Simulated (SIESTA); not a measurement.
Input and output of a self-consistent single point for SrI2 (P4_2/mnm, 6 atoms in the cell) (SIESTA).

Method: GGA PBEsol, numerical atomic orbitals DZP, PseudoDojo PBEsol standard norm-conserving potentials (rewritten from UPF to PSML) in SIESTA 5.4.2.

```
SrI2
1.0
    7.71857     0.00000     0.00000
    0.00000     7.71857     0.00000
    0.00000     0.00000     4.97406
Sr I
2 4
Direct
  0.00000   0.00000   0.00000
  0.50000   0.50000   0.50000
  0.30191   0.30191   0.00000
  0.69809   0.69809   0.00000
  0.19809   0.80191   0.50000
  0.80191   0.19809   0.50000
```

Reference input (self-consistent single point, DFT, GGA PBEsol, numerical atomic orbitals DZP, PseudoDojo PBEsol standard norm-conserving potentials (rewritten from UPF to PSML)): XC.functional = GGA; XC.authors = PBEsol; potentials = PseudoDojo PBEsol standard; PAO.BasisSize = DZP; PAO.EnergyShift = 0.01 Ry; MeshCutoff = 350 Ry; kgrid.MonkhorstPack = 3 3 5; OccupationFunction = FD; ElectronicTemperature = 10 K; MaxSCFIterations = 150; SCF.Mixer.Method = Pulay; SCF.Mixer.Weight = 0.2. This run's input differs from it in these lines:

```diff
@@ -32,5 +32,5 @@
 %block kgrid.MonkhorstPack
-    3   0   0  0.0
-    0   3   0  0.0
-    0   0   5  0.0
+    3   0   0  0.5
+    0   3   0  0.5
+    0   0   4  0.5
 %endblock kgrid.MonkhorstPack
```

Output (repeated stretches shortened):

```
        iscf     Eharris(eV)        E_KS(eV)     FreeEng(eV)     dDmax    Ef(eV) dHmax(eV)
   scf:    1    -3273.993965    -3270.669086    -3270.669086  1.692513 -3.643739  3.451607
   scf:    2    -3270.939501    -3270.807991    -3270.807991  0.019762 -4.054737  2.549880
   scf:    3    -3271.043832    -3270.946739    -3270.946739  0.048194 -5.145601  0.227434
   scf:    4    -3270.953066    -3270.950661    -3270.950661  0.012770 -5.328562  0.057866
   scf:    5    -3270.950857    -3270.950781    -3270.950781  0.001814 -5.282070  0.028293
   scf:    6    -3270.950822    -3270.950804    -3270.950804  0.001077 -5.301139  0.005423
   scf:    7    -3270.950810    -3270.950807    -3270.950807  0.000964 -5.298398  0.000657
   scf:    8    -3270.950807    -3270.950807    -3270.950807  0.000014 -5.298230  0.001024
   scf:    9    -3270.950807    -3270.950807    -3270.950807  0.000025 -5.298750  0.000006
   scf:   10    -3270.950807    -3270.950807    -3270.950807  0.000000 -5.298749  0.000005
SCF Convergence by DM+H criterion
max |DM_out - DM_in|         :     0.0000002804
max |H_out - H_in|      (eV) :     0.0000050227
SCF cycle converged after 10 iterations

Using DM_out to compute the final energy and forces

siesta: E_KS(eV) =            -3270.9508

siesta: E_KS - E_eggbox =     -3270.9508

siesta: Atomic forces (eV/Ang):
     1    0.000000   -0.000000   -0.000000
     2   -0.000000   -0.000000   -0.000000
     3    0.056632    0.056632    0.000000
     4   -0.056632   -0.056632    0.000000
     5   -0.056632    0.056632    0.000000
     6    0.056632   -0.056632    0.000000
   Tot   -0.000000    0.000000   -0.000000
   Max    0.056632
   Res    0.037755    sqrt( Sum f_i^2 / 3N )
   Max    0.056632    constrained

   [... lines left out ...]
siesta: FreeEng =     -3270.950807
   [... lines left out ...]
siesta:     0.004238   -0.000000    0.000000
siesta:    -0.000000    0.004238   -0.000000
siesta:     0.000000   -0.000000    0.002279

siesta: Cell volume =        296.336204 Ang**3

siesta: Pressure (static):
siesta:                Solid            Molecule  Units
siesta:          -0.00003904         -0.00004127  Ry/Bohr**3
siesta:          -0.00358493         -0.00378912  eV/Ang**3
siesta:          -5.74368595         -6.07083659  kBar
```

The run converged in 10 iterations. Against the reference run the free energy stays essentially unchanged (within 1 meV/atom), the pressure stays at -0.57 GPa, the largest force stays at 0.080 eV/Å and the gap on the mesh goes from 3.384 to 4.182 eV.

The starting cell comes from a database of computed structures (which also holds hypothetical and non-ambient phases and stackings), without a prior relaxation at this level. Spin-orbit coupling is off. Values carry the incompleteness of an atom-centred basis. The basis of the alkali or alkaline-earth atoms may lack their empty d shell, which can raise the gap. Another mesh or the band path of this cell gives a smaller gap, so this value is not converged in the mesh.
